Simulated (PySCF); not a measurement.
Gas-phase reaction: GaH₃.NH₃ + GaNH₂ = 2 GaH₃ + 2 NH

Method: PySCF energies plus ideal-gas RRHO corrections (1 bar). † marks an energy on the PBE0/def2-TZVP geometry and frequencies; other levels use their own. MP2 and CCSD(T) freeze the core. 6-31G* has spherical d functions here. Open shells (unrestricted): NH (multiplicity 3); the rest are closed-shell singlets. B3LYP is the form with VWN-RPA correlation. Ga: all electrons, no relativistic terms. Adducts (GaH₃.NH₃) have no counterpoise correction, and HF, PBE, BLYP, B3LYP and PBE0 lack dispersion. GaH₃.NH₃, GaNH₂, GaH₃: computed as isolated molecules; such fragments, hydroxides, amides, oligomers or adducts are transient or little studied in the gas. MP2 isn't extrapolated to the basis-set limit; its ΔH°(298 K) is 868.4 kJ in def2-SVP and 913.4 kJ in def2-TZVPP. CCSD(T) isn't extrapolated to the basis-set limit; its ΔH°(298 K) is 823.6 kJ in def2-SVP and 855.0 kJ in def2-TZVPP. The harmonic model lacks anharmonicity and excited electronic states, which grow with temperature; levels with a mode under 35 cm⁻¹ are left out. Soft modes under 120 cm⁻¹ make the harmonic entropy rough for GaH₃.NH₃.

ΔH° and ΔS° at 298 K: B3LYP/6-31G* 852 kJ, 263 J/K; B3LYP/def2-TZVP† 861 kJ, 264 J/K; CCSD(T)/def2-SVP† 824 kJ, 264 J/K; HF/def2-TZVP† 512 kJ, 264 J/K; MP2/def2-TZVPP† 913 kJ, 264 J/K.

### Question
With the heat capacities included, give log10 K (1 bar) at 1000, 1200, 1600, 2000, 2500 K from B3LYP/6-31G*, B3LYP/def2-TZVP†, CCSD(T)/def2-SVP†, HF/def2-TZVP†, MP2/def2-TZVPP†.

### Answer
```
T (K)  B3LYP/6-31G*  B3LYP/def2-TZVP†  CCSD(T)/def2-SVP†  HF/def2-TZVP†  MP2/def2-TZVPP†
-----  ------------  ----------------  -----------------  -------------  ---------------
1000          -30.5             -31.0              -29.1          -12.8            -33.8
1200          -23.1             -23.5              -21.9           -8.3            -25.8
1600          -13.8             -14.1              -12.9           -2.8            -15.9
2000           -8.3              -8.6               -7.6            0.5             -9.9
2500           -3.9              -4.1               -3.4            3.2             -5.2
```
